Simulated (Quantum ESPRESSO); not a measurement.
KRb₂BiF₆, space group I4/mmm (No. 139):

```
BiKRb2F6
1.0
    0.00000     4.86283     4.71839
    4.86283     0.00000     4.71839
    4.86283     4.86283     0.00000
K Rb Bi F
1 2 1 6
Direct
  0.50000   0.50000   0.50000
  0.75000   0.75000   0.75000
  0.25000   0.25000   0.25000
  0.00000   0.00000   0.00000
  0.23411   0.76589   0.76589
  0.76589   0.23411   0.23411
  0.76589   0.23411   0.76589
  0.23411   0.76589   0.23411
  0.76216   0.76216   0.23784
  0.23784   0.23784   0.76216
```
The cell was made here from a computed Materials Project entry: strained by -2 % along the cube axis and by +1 % across it, atoms relaxed (PBE without dispersion, pw.x of a modified build of Quantum ESPRESSO, symmetry kept). The parent is KRb2BiF6 in Fm-3m; whether this form has been observed was not checked. Stability against distortions was not tested.

```
site  Wyckoff letter  site symmetry
----  --------------  -------------
K                  b          4/mmm
Rb                 d           -4m2
Bi                 a          4/mmm
F1                 h            m2m
F2                 e            4mm
```

Cores are frozen. Against all-electron runs on small test molecules, this scheme's |Vzz| missed by +10 % on K, −6 to +4 % (−29 % in KF) on F. Bi had no test against all-electron runs. Spin–orbit coupling is left out, a limit on Bi.

### Question
Where does symmetry force the field gradient to vanish or to be axial, and what does a PBE PAW density (pw.x of Quantum ESPRESSO, JTH datasets) with the all-electron reconstruction of Petrilli and co-workers give?

### Answer
```json
[
 {"site": "K", "by symmetry": "axial, η = 0 (an axis of order 3 or more)", "Vzz (a.u.)": "-0.141", "η_Q": "0.00"},
 {"site": "Rb", "by symmetry": "axial, η = 0 (an axis of order 3 or more)", "Vzz (a.u.)": "under 0.02", "η_Q": "–"},
 {"site": "Bi", "by symmetry": "axial, η = 0 (an axis of order 3 or more)", "Vzz (a.u.)": "-0.375", "η_Q": "0.00"},
 {"site": "F1", "by symmetry": "η is free", "Vzz (a.u.)": "0.389", "η_Q": "0.07"},
 {"site": "F2", "by symmetry": "axial, η = 0 (an axis of order 3 or more)", "Vzz (a.u.)": "0.351", "η_Q": "0.00"}
]
```
